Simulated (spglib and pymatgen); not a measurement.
## Ca(MnP)2 in P-3m1

Space group P-3m1 (No. 164); a = b = 3.7946 Å, c = 6.7817 Å, α = β = 90.00°, γ = 120.00°

```tsv
atom	site	symmetry	x	y	z
Ca	1a	-3m.	0.0000	0.0000	0.0000
Mn	2d	3m.	0.6667	0.3333	0.3833
P	2d	3m.	0.3333	0.6667	0.2820
```

All Ca atoms are moved by 0.15 Å along [001], the rest is kept.

**Question.** Which space group has the crystal after this change?

**Answer.** Trigonal, point group 3m (order 6, from 12), Pearson symbol hP5. Geometry alone; nothing is said of energy. Sites in one of the equivalent settings:

Space group P3m1 (No. 156); a = 3.795 Å, b = 3.795 Å, c = 6.782 Å, α = 90.00°, β = 90.00°, γ = 120.00°

```json
[
 {"atom": "Ca", "site": "1a", "symmetry": "3m.", "x": "0.0000", "y": "0.0000", "z": "0.0221"},
 {"atom": "Mn", "site": "1b", "symmetry": "3m.", "x": "0.3333", "y": "0.6667", "z": "0.6167"},
 {"atom": "Mn", "site": "1c", "symmetry": "3m.", "x": "0.6667", "y": "0.3333", "z": "0.3833"},
 {"atom": "P", "site": "1c", "symmetry": "3m.", "x": "0.6667", "y": "0.3333", "z": "0.7180"},
 {"atom": "P", "site": "1b", "symmetry": "3m.", "x": "0.3333", "y": "0.6667", "z": "0.2820"}
]
```

The structure is the DFT-relaxed one (GGA, GGA+U or r2SCAN) of Materials Project entry mp-6953. Worked out with spglib and pymatgen to 0.01 Å.
